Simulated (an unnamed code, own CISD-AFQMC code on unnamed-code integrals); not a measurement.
HFGe, SMILES `[F][GeH]` (lower singlet) (charge 0, multiplicity 1). This singlet lies 1.90 eV below the relaxed triplet at the level composite: frozen-core CCSD(T) with HF/cc-pVQZ and the correlation energy extrapolated as X^-3 from cc-pVTZ and cc-pVQZ, plus CCSDT(Q) minus CCSD(T) in cc-pVDZ // B3LYP-D3(BJ)/def2-TZVP (unnamed code).

Cartesian coordinates (Å):
```xyz
3

F      1.2888    -0.3406     0.0000
Ge    -0.0958     0.7627     0.0000
H     -1.1931    -0.4221     0.0000
```
Charge 0, multiplicity 1.

Frozen-core correlation energies in cc-pVDZ at a geometry from B3LYP-D3(BJ)/def2-TZVP, on an HF energy of -2175.35874 Ha (<S^2> = 0.00). Wave-function levels are from the unnamed code, the walk from an own CISD-AFQMC code on the unnamed code integrals (time step 0.005/Ha, trial state from CCSD amplitudes, largest double 0.07).

| level | correlation energy (mHa) |
|---|---|
| MP2 | -283.6 |
| CCSD | -302.2 |
| CCSD(T) | -308.8 |
| CCSDT(Q) | -310.1 |

Q: What correlation energy does phaseless AFQMC give, and where does it lie among these levels?

A: -310.4 ± 0.4 mHa (one standard error). AFQMC minus each level: MP2 -26.8 mHa, CCSD -8.2 mHa, CCSD(T) -1.6 mHa, CCSDT(Q) -0.3 mHa.
